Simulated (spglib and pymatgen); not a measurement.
## LaGa4Os in Pmma

Space group Pmma (No. 51); a = 9.800 Å, b = 8.823 Å, c = 7.697 Å, α = 90.00°, β = 90.00°, γ = 90.00°

```json
[
 {"atom": "La", "site": "2f", "symmetry": "mm2", "x": "0.2500", "y": "0.5000", "z": "0.6781"},
 {"atom": "La", "site": "4k", "symmetry": "m..", "x": "0.2500", "y": "0.2503", "z": "0.1610"},
 {"atom": "Ga", "site": "8l", "symmetry": "1", "x": "0.5745", "y": "0.2323", "z": "0.1820"},
 {"atom": "Ga", "site": "2e", "symmetry": "mm2", "x": "0.7500", "y": "0.0000", "z": "0.1320"},
 {"atom": "Ga", "site": "4i", "symmetry": ".m.", "x": "0.0604", "y": "0.0000", "z": "0.3404"},
 {"atom": "Ga", "site": "4k", "symmetry": "m..", "x": "0.2500", "y": "0.1546", "z": "0.5492"},
 {"atom": "Ga", "site": "4j", "symmetry": ".m.", "x": "0.0802", "y": "0.5000", "z": "0.3450"},
 {"atom": "Ga", "site": "2b", "symmetry": ".2/m.", "x": "0.0000", "y": "0.5000", "z": "0.0000"},
 {"atom": "Os", "site": "4h", "symmetry": ".2.", "x": "0.5000", "y": "0.2561", "z": "0.5000"},
 {"atom": "Os", "site": "2a", "symmetry": ".2/m.", "x": "0.0000", "y": "0.0000", "z": "0.0000"}
]
```

Question: Generate every atomic position in the conventional cell.

Answer: 36 atoms, in fractional coordinates:

```tsv
atom	x	y	z
La	0.2500	0.5000	0.6781
La	0.7500	0.5000	0.3219
La	0.2500	0.2503	0.1610
La	0.2500	0.7497	0.1610
La	0.7500	0.2503	0.8390
La	0.7500	0.7497	0.8390
Ga	0.0745	0.2323	0.8180
Ga	0.0745	0.7677	0.8180
Ga	0.4255	0.2323	0.8180
Ga	0.4255	0.7677	0.8180
Ga	0.5745	0.2323	0.1820
Ga	0.5745	0.7677	0.1820
Ga	0.9255	0.2323	0.1820
Ga	0.9255	0.7677	0.1820
Ga	0.2500	0.0000	0.8680
Ga	0.7500	0.0000	0.1320
Ga	0.0604	0.0000	0.3404
Ga	0.4396	0.0000	0.3404
Ga	0.5604	0.0000	0.6596
Ga	0.9396	0.0000	0.6596
Ga	0.2500	0.1546	0.5492
Ga	0.2500	0.8454	0.5492
Ga	0.7500	0.1546	0.4508
Ga	0.7500	0.8454	0.4508
Ga	0.0802	0.5000	0.3450
Ga	0.4198	0.5000	0.3450
Ga	0.5802	0.5000	0.6550
Ga	0.9198	0.5000	0.6550
Ga	0.0000	0.5000	0.0000
Ga	0.5000	0.5000	0.0000
Os	0.0000	0.2561	0.5000
Os	0.0000	0.7439	0.5000
Os	0.5000	0.2561	0.5000
Os	0.5000	0.7439	0.5000
Os	0.0000	0.0000	0.0000
Os	0.5000	0.0000	0.0000
```

Structure: Materials Project mp-1211555, relaxed with DFT. (spglib and pymatgen; tolerance 0.01 Å.)
